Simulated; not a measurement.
# Na2Pt (built on the sites of a database entry of Cs2Pt): following an unstable mode, part 2 of 3

Aim: this structure of Na2Pt (built on the sites of a database entry of Cs2Pt) is to be tested for unstable modes, and one is followed downhill.

DFT PBEsol, scalar-relativistic, plane waves, PAW.

So far, highest frequency on the path or at a solved wavevector (cm⁻¹): step 2 (the dispersion) 250. Also lowest frequency on the path (cm⁻¹): step 2 -37.0.

The structure was built from a prototype and need not be the compound's stable phase.

### Step 4. The mode frozen in, largest atomic shift 0.45 Å

The atoms are moved along the unstable eigenvector, the largest shift by 0.45 Å, with the cell fixed.

The input, input.yaml:

```yaml
crystal:
  lattice:
    - [4.8696185017, 0.0, 0.0]
    - [-2.4348092508, 4.2172133292, 0.0]
    - [0.0, 0.0, 5.9942405112]
  atoms:
    - { symbol: Na, position: [0.6666666667, 0.3333333333, 0.322861635] }
    - { symbol: Na, position: [0.3333333333, 0.6666666667, 0.677138365] }
    - { symbol: Na, position: [0.0, 0.0, 0.0] }
    - { symbol: Na, position: [0.0, 0.0, 0.5] }
    - { symbol: Pt, position: [0.6666666667, 0.3333333333, 0.8250720628] }
    - { symbol: Pt, position: [0.3333333333, 0.6666666667, 0.1749279372] }
kpoints:
  mp_grid: { grid: [9, 9, 6] }
hamiltonian:
  xc: pbesol
scf:
  occupations: { method: methfessel_paxton, width: 0.2 }
output:
  forces: true
  stress: true
  eigenvalues: true
```

Command:

```bash
$ dft run input.yaml --threads 8 --pin off --max-ram 14336MiB --backend cpu --events-out ev --progress --plain --runs-dir out
```

Numbers of over 12 decimals in the logs are rounded to 6 here.

Log:

```text
[...]
Crystal: 6 atoms, lattice volume = 123.099 Å³
Basis set: ecut = 420 eV, 2415 PW (Γ), exchange–correlation on 72×72×90 points (8 copies of the dense FFT grid, shifted against one another)
Bands: 44, of which v1, the nominal top of the filled ones, is band 36 counted from 1 (35 counted from 0)
Symmetry: 12 space group operations
[...]
k-points: 62 of 486
[...]
k-point 0: bands = [... 32 lower, 6.4773, 6.7678, 6.7678, 7.2041, 8.1047, 11.4583, 11.4583, 12.8542, ... 4 higher]
  k-point 1: bands = [... 32 lower, 6.5012, 6.7731, 6.7750, 6.7750, 9.0749, 11.5360, 11.5360, 12.8315, ... 4 higher]
  k-point 2: bands = [... 32 lower, 6.5705, 6.6419, 6.7704, 6.7704, 10.5572, 11.7240, 11.7240, 12.7703, ... 4 higher]
  k-point 61: bands = [... 32 lower, 6.3741, 6.4773, 7.0317, 7.0317, 8.1819, 8.1819, 8.5323, 9.4683, ... 4 higher]
[key lines of the parts left out:]
SCF converged after 8 iterations
Free energy (F): -30670.351993 eV
Fermi energy:    7.223922 eV
P = ⅓ Tr σ = -1.5669 GPa (-15.669 kbar)
```

Run time: 2.4 s. Hardware: 8 threads of Arm Neoverse V2, shared host; peak memory 0.65 GiB.

Numbers from this step:

* pressure: -1.567 GPa
* gap on the k-mesh: 0.04571 eV
* energy from the undistorted cell: -13.41 meV/atom

The energy, extrapolated to zero smearing, is -13.41 meV/atom against the undistorted cell.

The run ends at a pressure of -1.57 GPa, with forces up to 0.23 eV/Å.

### Step 5. Energy along the mode, all amplitudes (two of the runs are shown above)

An imaginary frequency means negative curvature, so the energy should fall and then rise again as anharmonic terms take over.

This step gave:

| Item | Value |
| --- | --- |
| depth at the lowest point sampled | 13.41 meV/atom |
| largest atomic shift at that point | 0.45 Å |

Table of energy from the parent by largest atomic shift:

```
largest atomic shift (Å)  energy from the parent (meV/atom)
                   0.000                                  0
                   0.040                             -0.288
                   0.080                              -1.13
                   0.140                              -3.28
                   0.220                              -7.19
                   0.320                              -11.9
                   0.450                              -13.4
                   0.600                              -2.72
```

Displacement at unit largest shift by atom:

```
atom  x (Å)  y (Å)  z (Å)  size
 Na1   0.00   0.00   0.97  0.97
 Na2   0.00   0.00  -0.97  0.97
 Na3   0.00   0.00   0.00  0.00
 Na4   0.00   0.00   0.00  0.00
 Pt5   0.00   0.00   1.00  1.00
 Pt6   0.00   0.00  -1.00  1.00
```

The lowest of the steps tried is at 0.45 Å, 13.4 meV/atom below the parent; the bottom of the well need not coincide with a step.

### Step 6. Relaxing from the distorted cell

Starting from the lowest point found, all atoms and the cell are let go, so that strain and other modes of the same symmetry can join in.

input.yaml: that of step 4 with these lines changed.

```diff
@@ -22 +22,6 @@
   eigenvalues: true
+relax:
+  adjacent_minimum: "off"
+  f_tol: 0.002
+  max_steps: 120
+  cell: { stress_tol: 0.03 }
```

Log:

```text
[...]
Crystal: 6 atoms, lattice volume = 123.099 Å³
Basis set: ecut = 420 eV, 2415 PW (Γ), exchange–correlation on 72×72×90 points (8 copies of the dense FFT grid, shifted against one another)
Bands: 44, of which v1, the nominal top of the filled ones, is band 36 counted from 1 (35 counted from 0)
Symmetry: 12 space group operations
[...]
k-points: 62 of 486
[...]
SCF iter   1: F=—  HF=-30670.358148 eV  |F-HF|=—  |Δ(HF+E_count)|=         —  Δρ=5.33e-3  dr2=2.94e-2  ethr=1.77e-3  ⟨swp⟩=6.0  Hψ=8862  notcnv=0
[...]
SCF iter   8: F=-30670.351993 eV  HF=-30670.351993 eV  |F-HF|=2.95e-8  |Δ(HF+E_count)|=   5.92e-8  S|Δr|=    0.00e0  Δρ=5.07e-6  dr2=4.86e-8  ethr=1.39e-10  ⟨swp⟩=8.4  Hψ=10411  notcnv=0
SCF 1 converged in 8 iterations: F = -30670.351993 eV  dr2 = 4.86e-8
[...]
relax step   1: F+E_penalty+E_count = -30670.35199290 eV  Δ(F+E_penalty+E_count) = +0.000e0 eV  max|allowed force component| = 2.276e-1 eV/Å  Δτ_max = 0.0000 Å  P = -1.567 GPa  Ω = 123.099 Å³  (8 SCF iters, dr2 threshold 1.00e-7 eV, accepted)
Crystal: 6 atoms, lattice volume = 118.571 Å³
Basis set: ecut = 420 eV, 2275 PW (Γ), exchange–correlation on 72×72×90 points (8 copies of the dense FFT grid, shifted against one another)
[...]
SCF iter   8: F=-30670.398523 eV  HF=-30670.398523 eV  |F-HF|=8.96e-9  |Δ(HF+E_count)|=   1.54e-7  S|Δr|=    0.00e0  Δρ=5.59e-6  dr2=4.08e-8  ethr=8.33e-10  ⟨swp⟩=5.3  Hψ=9345  notcnv=0
SCF 2 converged in 8 iterations: F = -30670.398523 eV  dr2 = 4.08e-8
relax step   2: F+E_penalty+E_count = -30670.39852268 eV  Δ(F+E_penalty+E_count) = -4.653e-2 eV  max|allowed force component| = 6.252e-2 eV/Å  Δτ_max = 0.0593 Å  P = -0.193 GPa  Ω = 118.571 Å³  energy of the carried Pulay correction = +4.084e-4 eV  (8 SCF iters, dr2 threshold 6.00e-7 eV, accepted)
Crystal: 6 atoms, lattice volume = 117.690 Å³
Basis set: ecut = 420 eV, 2263 PW (Γ), exchange–correlation on 72×72×90 points (8 copies of the dense FFT grid, shifted against one another)
[...]
SCF iter   7: F=-30670.402756 eV  HF=-30670.402756 eV  |F-HF|=3.77e-8  |Δ(HF+E_count)|=   1.91e-7  S|Δr|=    0.00e0  Δρ=5.51e-6  dr2=7.64e-8  ethr=3.39e-10  ⟨swp⟩=5.1  Hψ=9134  notcnv=0
SCF 3 converged in 7 iterations: F = -30670.402756 eV  dr2 = 7.64e-8
relax step   3: F+E_penalty+E_count = -30670.40275597 eV  Δ(F+E_penalty+E_count) = -4.233e-3 eV  max|allowed force component| = 3.506e-2 eV/Å  Δτ_max = 0.0312 Å  P = -0.002 GPa  Ω = 117.690 Å³  energy of the carried Pulay correction = +4.897e-4 eV  (7 SCF iters, dr2 threshold 2.44e-7 eV, accepted)
[...]
relax step   4: F+E_penalty+E_count = -30670.40481694 eV  Δ(F+E_penalty+E_count) = -2.061e-3 eV  max|allowed force component| = 2.489e-3 eV/Å  Δτ_max = 0.0328 Å  P = -0.052 GPa  Ω = 117.323 Å³  energy of the carried Pulay correction = +5.237e-4 eV  (8 SCF iters, dr2 threshold 7.68e-8 eV, accepted)
[...]
relax step   5: F+E_penalty+E_count = -30670.40480968 eV  Δ(F+E_penalty+E_count) = +7.260e-6 eV  max|allowed force component| = 8.101e-3 eV/Å  Δτ_max = 0.0023 Å  P = +0.087 GPa  Ω = 116.887 Å³  energy of the carried Pulay correction = +5.643e-4 eV  (7 SCF iters, dr2 threshold 1.37e-8 eV, rejected (line search))
[...]
relax step   6: F+E_penalty+E_count = -30670.40488781 eV  Δ(F+E_penalty+E_count) = -7.088e-5 eV  max|allowed force component| = 5.949e-4 eV/Å  Δτ_max = 0.0034 Å  P = +0.001 GPa  Ω = 117.134 Å³  energy of the carried Pulay correction = +5.413e-4 eV  (9 SCF iters, accepted)
Basis set: ecut = 420 eV, 2263 PW (Γ), exchange–correlation on 72×72×80 points (8 copies of the dense FFT grid, shifted against one another)
[...]
SCF iter   6: F=-30670.404206 eV  HF=-30670.404206 eV  |F-HF|=0.00e0  |Δ(HF+E_count)|=    0.00e0  S|Δr|=    0.00e0  Δρ=5.52e-8  dr2=4.33e-12  ethr=1.00e-12  ⟨swp⟩=5.0  Hψ=10251  notcnv=0
SCF 7 converged in 6 iterations: F = -30670.404206 eV  dr2 = 4.33e-12
relax step   7: F+E_penalty+E_count = -30670.40420577 eV  Δ(F+E_penalty+E_count) = +6.820e-4 eV  max|allowed force component| = 5.717e-4 eV/Å  Δτ_max = 0.0000 Å  P = +0.008 GPa  Ω = 117.134 Å³  stress off target by 1.05e-2 GPa  SCF on the basis re-selected at this cell (its energy is not comparable with the rows above)  (6 SCF iters)
basis re-selected at this cell: Δ(F+E_penalty+E_count) = +6.820e-4 eV, ΔP = +0.007 GPa vs the last step (what re-selecting the basis moved, of the pressure what is left beyond the Pulay correction that the steps carried, after the strain that the cell walked since its last selection, with what the two solves' SCF thresholds leave and, on support functions, any second-order correction that the steps lacked; it is no measure of the basis error at this ecutwfc). The dense FFT grid was sized anew with the basis: this SCF ran on 36×36×40 points, the steps before it on 36×36×45, so part of this shift can come from that change (see relax.cell in the input reference). [rest of the remark cut]
SCF converged after 6 iterations
[...]
Free energy (F): -30670.404206 eV
[...]
Internal energy: -30670.409810 eV  (E = F + TS)
E sigma→0 (E₀):  -30670.405607 eV
Entropy (-TS):   0.005604 eV (0.934 meV/atom)
Fermi energy:    7.858198 eV
[...]
--- Forces (eV/Å), atoms counted from 1 ---
  atom   1  Na    -0.00000000     0.00000000     0.00043238
  atom   2  Na     0.00000000    -0.00000000    -0.00043238
  atom   3  Na     0.00000000    -0.00000000     0.00000000
  atom   4  Na    -0.00000000     0.00000000     0.00000000
  atom   5  Pt    -0.00000000     0.00000000    -0.00057171
  atom   6  Pt     0.00000000    -0.00000000     0.00057171
  max |Σ_I F_I| component: 2.89e-17 eV/Å
--- Stress (GPa, compression-positive) ---
        0.007185       0.000000      -0.000000
       -0.000000       0.007185      -0.000000
       -0.000000      -0.000000       0.010505
  P = ⅓ Tr σ = 0.0083 GPa (0.083 kbar)
--- Band table (eV; the first three rows and the last of 62) ---
  k-point 0: bands = [... 32 lower, 7.1108, 7.3684, 7.3684, 7.8073, 8.7894, 12.1533, 12.1533, 13.6983, ... 4 higher]
  k-point 1: bands = [... 32 lower, 7.1323, 7.3751, 7.3751, 7.3799, 9.7583, 12.2278, 12.2278, 13.6795, ... 4 higher]
  k-point 2: bands = [... 32 lower, 7.1923, 7.2294, 7.3721, 7.3721, 11.2632, 12.4022, 12.4022, 13.6446, ... 4 higher]
  k-point 61: bands = [... 32 lower, 6.9009, 7.0822, 7.6631, 7.6631, 8.8142, 8.8142, 9.0775, 10.2729, ... 4 higher]
--- Relaxed structure (6 steps of the walk, 5 accepted, 1 SCFs on fresh bases) ---
  F+E_penalty+E_count = -30670.40420577 eV   max|allowed force component| = 5.717e-4 eV/Å   (the final SCF, on the basis selected at the relaxed cell)
  cell:  # Å, volume = 117.1337 Å³
    - [4.788062, -2.8383919341602516e-11, 0]
    - [-2.394031, 4.146583, 0]
    - [0, 0, 5.899723]
  atoms:
    - { symbol: Na, position: [0.666667, 0.333333, 0.320521] }
    - { symbol: Na, position: [0.333333, 0.666667, 0.679479] }
    - { symbol: Na, position: [0, 0, 0.0] }
    - { symbol: Na, position: [0, 0, 0.5] }
    - { symbol: Pt, position: [0.666667, 0.333333, 0.841419] }
    - { symbol: Pt, position: [0.333333, 0.666667, 0.158581] }
```

Elapsed: 18 s, on 8 threads; peak memory 0.7 GiB.

Relaxation path:

```
step  energy less that of the first step (eV)  largest force component (eV/Å)  pressure (GPa)  volume (Å³)
   1                                   0.0000                          0.2276           -1.57       123.10
   2                                  -0.0465                          0.0625           -0.19       118.57
   3                                  -0.0508                          0.0351            0.00       117.69
   4                                  -0.0528                          0.0025           -0.05       117.32
   5                                  -0.0528                          0.0081            0.09       116.89
   6                                  -0.0529                          0.0006            0.00       117.13
  7*                                  -0.0522                          0.0006            0.01       117.13
```

Relaxation steps marked * repeat the geometry before them on a plane-wave basis chosen anew for their cell, so energy and pressure can jump there. Relaxation step 5 was tried and not accepted.

Forces are held to the 12 operations that the run works with; a distortion that breaks them can't arise in this run.

```
conventional cell, symmetrised  before  after  change
                         a (Å)   4.870  4.788  -1.7 %
                         b (Å)   4.870  4.788  -1.7 %
                         c (Å)   5.994  5.900  -1.6 %
              volume (Å³/atom)   20.52  19.52  -4.8 %
```

The atoms that moved most (Å, as changes of fractional coordinates times the final cell):

```
atom     dx     dy      dz  length
 Pt6  0.000  0.000  -0.096   0.096
 Pt5  0.000  0.000   0.096   0.096
 Na1  0.000  0.000  -0.014   0.014
 Na2  0.000  0.000   0.014   0.014
```

Final coordinates:

```xyz
6
Lattice="4.7881 0.0000 0.0000 -2.3940 4.1466 0.0000 0.0000 0.0000 5.8997" Properties=species:S:1:pos:R:3 pbc="T T T"
Na    2.3940    1.3822    1.8910
Na    0.0000    2.7644    4.0087
Na    0.0000    0.0000    0.0000
Na    0.0000    0.0000    2.9499
Pt    2.3940    1.3822    4.9641
Pt    0.0000    2.7644    0.9356
```

This step gave:

```yaml
pressure: 0.008292 GPa
volume_per_atom: 19.52 Å³
gap_on_the_k_mesh: 0 eV
```

The distorted start has space group P-3m1; the relaxation ends in P-3m1.

### Step 7. The new phase in its own primitive cell

The relaxed structure is symmetrised, reduced to its primitive cell and relaxed tightly, as its phonons need.

input.yaml, the sections that differ from step 6:

```yaml
crystal:
  lattice:
    - [4.7880617519, 0.0, 0.0]
    - [-2.3940308759, 4.146583112, 0.0]
    - [0.0, 0.0, 5.8997234059]
  atoms:
    - { symbol: Na, position: [0.6666666667, 0.3333333333, 0.3205205299] }
    - { symbol: Na, position: [0.3333333333, 0.6666666667, 0.6794794701] }
    - { symbol: Na, position: [0.0, 0.0, 0.0] }
    - { symbol: Na, position: [0.0, 0.0, 0.5] }
    - { symbol: Pt, position: [0.6666666667, 0.3333333333, 0.841419061] }
    - { symbol: Pt, position: [0.3333333333, 0.6666666667, 0.158580939] }
relax:
  adjacent_minimum: "off"
  f_tol: 0.001
  max_steps: 60
  cell: { stress_tol: 0.01 }
# kpoints, hamiltonian, scf, output: as in step 6
```

Log:

```text
[...]
Crystal: 6 atoms, lattice volume = 117.134 Å³
Basis set: ecut = 420 eV, 2263 PW (Γ), exchange–correlation on 72×72×80 points (8 copies of the dense FFT grid, shifted against one another)
Bands: 44, of which v1, the nominal top of the filled ones, is band 36 counted from 1 (35 counted from 0)
Symmetry: 12 space group operations
[...]
k-points: 62 of 486
[...]
cell:  # Å, volume = 117.1564 Å³
    - [4.788331, -2.88689293363291e-11, 0]
    - [-2.394165, 4.146816, 0]
    - [0, 0, 5.900203]
  atoms:
    - { symbol: Na, position: [0.666667, 0.333333, 0.320522] }
    - { symbol: Na, position: [0.333333, 0.666667, 0.679478] }
    - { symbol: Na, position: [0, 0, 0] }
    - { symbol: Na, position: [0, 0, 0.500000] }
    - { symbol: Pt, position: [0.666667, 0.333333, 0.841401] }
    - { symbol: Pt, position: [0.333333, 0.666667, 0.158599] }
[key lines of the parts left out:]
SCF converged after 7 iterations
Free energy (F): -30670.404208 eV
Fermi energy:    7.855782 eV
P = ⅓ Tr σ = 0.0006 GPa (0.006 kbar)
```

Wall time 7 s (8 threads); peak memory 0.67 GiB.

Little changed from the start: no atom moved by 0.005 Å and no cell edge by 0.1 %.

Numbers from this step:

```
pressure        : 5.84e-4 GPa
volume per atom : 19.53 Å³
```

The largest force component left is 0.34 meV/Å and the pressure is 0.001 GPa, within the tolerances set. The cell now holds 19.53 Å³/atom.

(Continued in part 3 of 3.)

[Logs are printed without paths, hosts, clocks, repeated set-up lines and the standing remarks that a program may print on its own settings, such as how far it seeks lower states.]

[Hosts, paths, dates, database ids (printed as entryN), source tags and the programs' standing remarks are cut or masked in the printed files.]
